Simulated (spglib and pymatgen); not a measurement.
This cell was written in a non-standard basis with a shifted origin.

```xyz
8
Lattice="6.2255 0.0000 5.0470 3.1128 -5.3914 0.0000 6.2255 0.0000 0.0000" Properties=species:S:1:pos:R:3 pbc="T T T"
Ga     7.4448    -0.4199     5.0357
Ga    10.5575    -2.2171     2.5122
Sc    10.5575    -0.4758     5.0357
Sc     9.0495    -3.0877     5.0357
Sc     9.0495    -4.9408     2.5122
Sc    12.0655    -4.9408     2.5122
Sc     7.4448    -2.1612     2.5122
Sc    12.0655    -3.0877     5.0357
```

Determine the space group and list the independent atoms.

Hexagonal, point group 6/mmm, Pearson symbol hP8; the primitive cell holds 8 atoms. Sites, in one of the equivalent choices of origin:

Space group P6₃/mmc (No. 194); a = b = 6.225 Å, c = 5.047 Å, α = β = 90.00°, γ = 120.00°

```json
[
 {"atom": "Sc", "site": "6h", "symmetry": "mm2", "x": "0.1719", "y": "0.3437", "z": "0.2500"},
 {"atom": "Ga", "site": "2d", "symmetry": "-6m2", "x": "0.6667", "y": "0.3333", "z": "0.2500"}
]
```

Structure: Materials Project mp-1186968, relaxed with DFT. By spglib and pymatgen, symprec 0.01 Å.
